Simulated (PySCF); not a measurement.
Gas-phase reaction: 3 GeH₂Cl₂ + 5 GeH₂ = 2 Ge₃H₈ + 2 GeCl₃

Energies from PySCF, thermal terms from the rigid-rotor harmonic-oscillator model, ideal gas at 1 bar. † marks an energy on the PBE0/def2-TZVP geometry and frequencies. MP2 and CCSD(T) freeze the core. Open shells (unrestricted): GeCl₃ (multiplicity 2); the rest are closed-shell singlets. Ge: all electrons, no relativistic terms. GeH₂, GeCl₃: computed as isolated molecules; such fragments, hydroxides, amides, oligomers or adducts are transient or little studied in the gas. MP2 isn't extrapolated to the basis-set limit. CCSD(T) isn't extrapolated to the basis-set limit.

CCSD(T)/def2-SVP† gives ΔH°(298 K) = -654 kJ.

Problem. What do MP2/def2-SVP†, PBE0/def2-QZVP†, ωB97X-V/def2-TZVP† give?

Solution. MP2/def2-SVP†: -737 kJ; PBE0/def2-QZVP†: -738 kJ; ωB97X-V/def2-TZVP†: -710 kJ. For scale, ΔH°(298 K) is -654 kJ at this level, -664 kJ at ωB97M-V/def2-TZVP†, and runs from -888 to -583 kJ over the 18 levels computed.
